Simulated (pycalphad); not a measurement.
All values are pycalphad results on the COST 507 light-alloy database (1999) (1 atm), not direct measurements. These are 1990s assessments: newer ones move some temperatures and phases.

Molar enthalpy of Al-65.56Cu (wt.%) in equilibrium (SER reference):

```
T (K)  H (kJ/mol)                 phases
-----  ----------  ---------------------
2050        48.50                 liquid
1975        46.15                 liquid
1900        43.80                 liquid
1825        41.45                 liquid
1750        39.10                 liquid
1675        36.75                 liquid
1600        34.40                 liquid
1525        32.05                 liquid
1450        29.71                 liquid
1375        27.36                 liquid
1300        25.01                 liquid
1225        22.69                 liquid
1150        20.39                 liquid
1075        18.11                 liquid
1000        13.00  liquid + ALCU_EPSILON
925          7.91  liquid + ALCU_EPSILON
850         -3.58  ALCU_ETA + ALCU_THETA
775         -5.91  ALCU_ETA + ALCU_THETA
700         -8.14  ALCU_ETA + ALCU_THETA
625        -10.28  ALCU_ETA + ALCU_THETA
550        -12.34  ALCU_ETA + ALCU_THETA
```

Cooling from 1075 K to 850 K, across the freezing range, releases 21.7 kJ/mol, or 501 J/g. The slope is 30 J/(mol K) in the liquid and 31 J/(mol K) just below the solidus, where it includes any heat of precipitation. Liquidus 1045 K, solidus 869 K. Changes were sought between steps of 75 K, so a narrower field can be missed.

Database names, with the compositions (at.%) that they take in these runs: ALCU_EPSILON: Cu 54 Al 45; ALCU_ETA: Cu 50 Al 49; ALCU_THETA: Al 67 Cu 33.
